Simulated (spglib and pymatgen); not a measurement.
```cif
data_Ba3CdNb2O9
_chemical_formula_sum 'Ba3 Nb2 Cd1 O9'
_space_group_name_H-M_alt 'P-3m1'
_space_group_IT_number 164
_space_group_name_Hall '-P 3 2"'
_cell_length_a 5.97633
_cell_length_b 5.97633
_cell_length_c 7.37928
_cell_angle_alpha 90.000
_cell_angle_beta 90.000
_cell_angle_gamma 120.000
loop_
_atom_site_label
_atom_site_type_symbol
_atom_site_symmetry_multiplicity
_atom_site_Wyckoff_symbol
_atom_site_fract_x
_atom_site_fract_y
_atom_site_fract_z
_atom_site_occupancy
Ba1 Ba 1 a 0.00000 0.00000 0.00000 1
Ba2 Ba 2 d 0.66667 0.33333 0.33158 1
Nb1 Nb 2 d 0.33333 0.66667 0.16990 1
Cd1 Cd 1 b 0.00000 0.00000 0.50000 1
O1 O 6 i 0.17614 0.35228 0.31399 1
O2 O 3 e 0.00000 0.50000 0.00000 1
```

Q: With the formal charges Ba +2, Nb +5, Cd +2, O -2, give the electrostatic site potentials and the Ewald energy per formula unit.

A: Ewald energy -537.68 eV per Ba3Nb2CdO9 (-51878 kJ/mol). Potentials: Ba (1a) -18.00 V, Ba (2d) -18.40 V, Nb (2d) -50.26 V, Cd (1b) -26.78 V, O (6i) 21.61 V, O (3e) 25.05 V (zero of potential: the cell average). This is the point-charge term alone, without repulsion, polarisation or covalency.

Coordinates from mp-1214502 of the Materials Project (computed, not measured). (spglib and pymatgen; tolerance 0.01 Å.)
